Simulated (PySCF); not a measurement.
Gas-phase reaction: (CH3)2Si + H3SiCCH → 2 CH3SiH + 2 CH

Energies from PySCF, thermal terms from the rigid-rotor harmonic-oscillator model, ideal gas at 1 bar. † marks an energy on the PBE0/def2-TZVP geometry and frequencies; other levels use their own. 6-31G* has spherical d functions here. Open shells (unrestricted): CH (multiplicity 2, electronic degeneracy 4); the rest are closed-shell singlets. Spin-orbit splitting is ignored; it lowers the true energy and changes the entropy of CH. B3LYP is the form with VWN-RPA correlation. No R ln 2 is added for the mirror-image form of (CH3)2Si. (CH3)2Si, CH3SiH: computed as isolated molecules; such fragments, hydroxides, amides, oligomers or adducts are transient or little studied in the gas. The harmonic model lacks anharmonicity and excited electronic states, which grow with temperature; levels with a mode under 35 cm⁻¹ are left out. Internal rotation in (CH3)2Si, CH3SiH is treated as a harmonic vibration of one conformer, which makes the entropy rough. Warning, spin contamination: CH (B3LYP/def2-TZVP†, BLYP/def2-TZVP†, PBE/def2-SVP, PBE/def2-TZVP†, PBE0/def2-QZVP†).

ΔH° and ΔS° at 298 K: B3LYP/6-31G* 1194 kJ, 317 J/K; B3LYP/def2-TZVP† 1197 kJ, 323 J/K; BLYP/def2-TZVP† 1190 kJ, 323 J/K; PBE/def2-SVP 1273 kJ, 326 J/K; PBE/def2-TZVP† 1260 kJ, 323 J/K; PBE0/def2-QZVP† 1239 kJ, 323 J/K.

With the heat capacities included, give log10 K (1 bar) at 800, 1200, 1400, 1800, 2000 K from B3LYP/6-31G*, B3LYP/def2-TZVP†, BLYP/def2-TZVP†, PBE/def2-SVP, PBE/def2-TZVP†, PBE0/def2-QZVP†.


| T (K) | B3LYP/6-31G* | B3LYP/def2-TZVP† | BLYP/def2-TZVP† | PBE/def2-SVP | PBE/def2-TZVP† | PBE0/def2-QZVP† |
|---|---|---|---|---|---|---|
| 800 | -61.3 | -61.1 | -60.7 | -66.0 | -65.3 | -63.9 |
| 1200 | -35.4 | -35.2 | -34.9 | -38.4 | -37.9 | -37.0 |
| 1400 | -28.0 | -27.8 | -27.5 | -30.5 | -30.1 | -29.4 |
| 1800 | -18.2 | -17.9 | -17.8 | -20.1 | -19.8 | -19.2 |
| 2000 | -14.8 | -14.5 | -14.4 | -16.4 | -16.2 | -15.7 |
